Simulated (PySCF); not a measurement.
CH6O2Si2, SMILES [SiH3][SiH2]C(O)=O. Heavy atoms are numbered as in [O:1]=[C:2]([OH:3])[SiH2:4][SiH3:5]. Hydrogens are named by the atom that carries them.

The structure is a stationary point at ωB97X-D3(BJ)/def2-SVP. Other conformers were not sampled.

Level of theory: PBE/def2-TZVP run with PySCF.

ESP charges are fitted to the potential on shells at 1.4 to 2.0 van der Waals radii. Atomic charges (e), one atom of each kind:

```tsv
atom	Löwdin	IAO	meta-Löwdin	ESP fit
O1	0.13	-0.41	-0.40	[?]
C2	-0.63	0.28	0.30	0.51
O3 (OH)	0.11	-0.46	-0.44	[?]
Si4 (SiH2)	0.20	0.37	0.28	0.13
Si5 (SiH3)	0.10	0.26	0.18	0.07
H on O3	0.18	0.36	0.34	[?]
H on Si4	-0.01	-0.07	-0.05	-0.03
H on Si5	-0.02	-0.08	-0.05	[?]
```

Q: Fill in the missing entries. (An estimate is asked for; the answer gives what the named calculation found.)

A: 
- O1, ESP fit: -0.46
- O3 (OH), ESP fit: -0.52
- H on O3, ESP fit: 0.41
- H on Si5, ESP fit: -0.02

Q: Give the Mayer and Wiberg (Löwdin basis) orders of the bonds. (The exact figures need the calculation; the answer reports its results.)

A: 
```tsv
bond	Mayer	Wiberg
O1–C2	2.03	2.73
C2–O3	1.18	1.81
C2–Si4	0.91	1.03
Si4–Si5	0.97	1.16
```
